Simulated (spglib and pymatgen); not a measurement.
## Zr5CoSb3 in P6₃/mcm

```cif
data_Co2Sb6Zr10
_chemical_formula_sum 'Zr10 Co2 Sb6'
_space_group_name_H-M_alt 'P63/mcm'
_space_group_IT_number 193
_space_group_name_Hall '-P 6c 2'
_cell_length_a 8.62430
_cell_length_b 8.62430
_cell_length_c 5.78752
_cell_angle_alpha 90.000
_cell_angle_beta 90.000
_cell_angle_gamma 120.000
loop_
_atom_site_label
_atom_site_type_symbol
_atom_site_symmetry_multiplicity
_atom_site_Wyckoff_symbol
_atom_site_fract_x
_atom_site_fract_y
_atom_site_fract_z
_atom_site_occupancy
Zr1 Zr 6 g 0.25349 0.25349 0.75000 1
Zr2 Zr 4 d 0.33333 0.66667 0.00000 1
Co1 Co 2 b 0.00000 0.00000 0.00000 1
Sb1 Sb 6 g 0.39051 0.39051 0.25000 1
```

Question: Decompose the zone-centre vibrations into irreducible representations and say which are IR or Raman active.

Answer: Point group 6/mmm, 18 atoms in the primitive cell, 54 modes. Γ = 2A1g + 3A2g + B1g + 2B2g + 3E1g + 5E2g + 4A2u + 4B1u + 2B2u + 6E1u + 4E2u. Acoustic: A2u + E1u. IR active: 3A2u + 5E1u. Raman active: 2A1g + 3E1g + 5E2g. Silent: 3A2g + B1g + 2B2g + 4B1u + 2B2u + 4E2u. (Labels as in phonopy's character tables, standard setting.)

Structure: Materials Project mp-1207404, relaxed with DFT. By spglib and pymatgen, symprec 0.01 Å.
